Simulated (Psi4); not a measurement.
A dimer, F2 ··· Br- (SMILES FF and [Br-]) (charge -1), singlet; the first 2 atoms form monomer A.

```
3

F      0.6982     0.0000     0.0000
F     -0.6982     0.0000     0.0000
Br     2.2151     3.9378     3.2948
```

### Question
What interaction energy does SAPT0/jun-cc-pVDZ, frozen core (Psi4) give, and which attractive term is the largest?

### Answer
Total -0.07 kcal/mol: electrostatics 0.05, exchange 0.02, induction -0.11, dispersion -0.03. The most attractive term is induction.
